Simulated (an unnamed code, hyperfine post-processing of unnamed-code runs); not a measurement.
# A contact shift by hand: 115In in MnInF3

A spin-polarised calculation (DFT, r2SCAN, plane-wave PAW, default files (PAW set soft_2), collinear spin, scalar-relativistic; the unnamed code) with all Mn moments parallel (S = 2.5 each) puts a spin density ρ↑ − ρ↓ of -0.6121 e/Å³, counted along the moments, at one In nucleus (7 Mn through links of 85 to 93° (15) and 102° (3)). Take g = 2, spin-only moments and Θ = 0 K (a pure Curie law); γ/2π of 115In is 9.3857 MHz/T.

**Task.** Find the contact field, the hyperfine constant and the contact shift at 320 K and 360 K, supposing that the crystal is a paramagnet with these local moments at both.

1. A spin density ρ_s carries a moment density μB ρ_s, and the contact field is B_c = (2μ₀/3) μB ρ_s. For 1 e/Å³ that is 7.769 T, so B_c = -4.755 T.

2. With H = A S·I summed over the ions, A = γB_c/(2πS) = 9.3857 × −4.755 / 2.5 = -17.9 MHz.

3. In a field B0 the paramagnet reaches only a fraction of saturation, M/M_sat = g μB (S + 1) B0 / [3 k_B (T − Θ)]. At 320 K this is 4.8979e-03 per tesla, or 5.73 % at 11.7 T.

4. The shift is that fraction of B_c over B0, so B0 drops out: δ = -4.755 × 4.8979e-03 × 10⁶ = -23300 ppm at 320 K.

5. At 360 K it scales by (320 − Θ)/(360 − Θ) = 0.889, to -20700 ppm.

6. The sign says that the spin at the nucleus is opposite to the Mn moments, as where spin polarisation outweighs delocalisation. Over this level and the 2 others of the session's ladder with the same moment and an open gap (any hybrids aside), the field runs from -4.76 to -4.13 T. Spin flips in this cell gave a rough Θ of -57 K, not relied on, which would scale the first shift by 0.85. The flip reverses only 2 of the 6 nearest couplings; if all are alike and farther ones are small, Θ would be near -170 K, and at 320 K every shift would be 0.65 times the value at Θ = 0. Orbital and pseudocontact parts are not included.

Wall times in the study that this comes from, which may hold more runs than are used here (unnamed code, MnInF3, 10 atoms, k-mesh 3×5×5), all on 4 threads of Arm Neoverse V2, shared host:

| run | level | cutoff | runs | wall time |
| --- | --- | --- | --- | --- |
| relaxation of atoms and fields at the nuclei | r2SCAN, spin-polarised | 500 eV | 1 | 2.9 min |
| SCF and fields at the nuclei | r2SCAN, spin-polarised | 500 eV | 2 | 23 to 45 s each |
| SCF and fields at the nuclei | PBEsol+U, spin-polarised | 420 eV | 2 | 17 to 21 s each |

[Hosts, paths, dates, database ids (printed as entryN), source tags and the programs' standing remarks are cut or masked in the printed files.]
